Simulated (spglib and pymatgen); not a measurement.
**Sn₄Pd: a form to analyse**

An unreduced description of a crystal follows.

```
CELL_PARAMETERS angstrom
      7.59274     4.89814     2.01079
      4.09886     3.55557    -3.47850
     -1.95524     3.06458    12.77122
ATOMIC_POSITIONS crystal
  Pd 0.59091 0.84454 0.59830
  Pd 0.59091 0.84454 0.09830
  Sn 0.24915 0.81370 0.39538
  Sn 0.93267 0.53602 0.80122
  Sn 0.24915 0.90066 0.14298
  Sn 0.93267 0.78842 0.55362
  Sn 0.93267 0.12778 0.05362
  Sn 0.93267 0.87538 0.30122
  Sn 0.24915 0.56130 0.64298
  Sn 0.24915 0.15306 0.89538
```

### Question
Find the space group, the conventional cell and the occupied Wyckoff positions.

### Answer
Orthorhombic, point group mmm, Pearson symbol oS20; the primitive cell holds 10 atoms. Sites, in one of the equivalent choices of origin:

Space group Ccce, origin choice 1 (No. 68); a = 6.4647 Å, b = 11.6093 Å, c = 6.4454 Å, α = 90.00°, β = 90.00°, γ = 90.00°

```csv
atom,site,symmetry,x,y,z
Sn,16i,1,0.3291,0.1262,0.3303
Pd,4b,222,0.5000,0.5000,0.5000
```

The structure is the DFT-relaxed one (GGA, GGA+U or r2SCAN) of Materials Project entry mp-2128. By spglib and pymatgen, symprec 0.01 Å.
